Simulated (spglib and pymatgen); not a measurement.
A powder of Sr2FeO4 is tetragonal.

Simulated powder pattern, Cu Kα, λ = 1.54184 Å (kinematic, ideal powder, no thermal factors, no anomalous dispersion; the 18 strongest lines at most, above 1 %, up to 2θ = 90°):

| 2θ (°) | I/Imax (%) |
|---|---|
| 14.31 | 11 |
| 28.84 | 7.8 |
| 31.83 | 100 |
| 32.99 | 74 |
| 43.49 | 14 |
| 43.87 | 15 |
| 44.38 | 28 |
| 47.35 | 42 |
| 55.97 | 15 |
| 58.19 | 36 |
| 66.23 | 7.2 |
| 66.52 | 15 |
| 69.21 | 12 |
| 78.19 | 7.8 |
| 78.83 | 11 |
| 79.55 | 7.6 |
| 85.65 | 7.2 |
| 86.00 | 7.3 |

Question: Index the lines and give the lattice centring and cell parameters.

Answer: Centring I, a = 3.8397 Å, b = 3.8397 Å, c = 12.3817 Å, α = 90.00°, β = 90.00°, γ = 90.00°. Lines: 14.31° (002), 28.84° (004), 31.83° (103), 32.99° (110), 43.49° (105), 43.87° (006), 44.38° (114), 47.35° (200), 55.97° (116), 58.19° (213), 66.23° (215), 66.52° (206), 69.21° (220), 78.19° (303), 78.83° (310), 79.55° (208), 85.65° (226), 86.00° (314). The structure behind the pattern has space group I4/mmm (No. 139); the lines alone need not fix it.

The structure is the DFT-relaxed one (GGA, GGA+U or r2SCAN) of Materials Project entry mp-19102. By spglib and pymatgen, symprec 0.01 Å.
